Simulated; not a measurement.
# Quick settings and what they miss: Si₂Ru (Fm-3m, 3 atoms in the cell)

Self-consistent single point.

```
Si2Ru
1.0
    0.00000     2.79725     2.79725
    2.79725     0.00000     2.79725
    2.79725     2.79725     0.00000
Si Ru
2 1
Direct
  0.25000   0.25000   0.25000
  0.75000   0.75000   0.75000
  0.00000   0.00000   0.00000
```

Method: LDA (PW92), default PAW files made with PBE (plane waves).

Base settings: basis.ecutwfc = 30.9 Ry; kpoints.mp_grid.grid = 8 8 8; hamiltonian.xc = lda; hamiltonian.pseudopotentials = {kind: paw} (the program's default PAW files); scf.occupations.method = gaussian; scf.occupations.width = 0.0073 Ry.

Tight run (finer mesh or higher cutoff; not a proven limit): basis.ecutwfc: 30.9 Ry → 43.4 Ry; kpoints.mp_grid.grid: 8 8 8 → 11 11 11; scf.convergence.dr2_threshold: default (1e-07 eV) → 1e-09 eV. It gave Fermi level (on the code's own zero) 13.59 eV; pressure 0.22 GPa.

Quick runs, as changes from the base:
- A: the base itself
- B: basis.ecutwfc: 30.9 Ry → 21.7 Ry; scf.occupations.method: gaussian → cold; scf.occupations.width: 0.0073 Ry → 0.0367 Ry
- C: basis.ecutwfc: 30.9 Ry → 21.7 Ry; kpoints.mp_grid.grid: 8 8 8 → 4 4 4
- D: basis.ecutwfc: 30.9 Ry → 15.4 Ry; kpoints.mp_grid.grid: 8 8 8 → 2 2 2; scf.occupations.width: 0.0073 Ry → 0.0367 Ry

Energies are extrapolated to zero smearing width, which holds to low order in the width alone.

The count of work is k-points × plane waves × bands × iterations; it is no time. 

Pressures in the table are the program's without its Pulay estimate, at a fixed set of plane waves; the tight run's value above holds the estimate.

The starting cell comes from a database of computed structures (which also holds hypothetical and non-ambient phases and stackings), without a prior relaxation at this level. Its lattice was rescaled by a random factor within 2.5 % of one. Spin polarisation is off.

| run | energy less tight (meV/atom) | pressure less tight (GPa) | count of work / tight |
|---|---|---|---|
| A | -2.4 | -0.07 | 0.28 |
| B | 94.3 | -8.53 | 0.15 |
| C | 123.9 | -8.38 | 0.040 |
| D | 2249.2 | -118.22 | 0.0087 |

Among the runs at the tight run's level, the energy misses run from 2.4 to 2249.2 meV/atom.

Left out of this page: 2 runs of the series unsound by tests on forces, stress, charge or solver warnings.

Keys are those of the program.
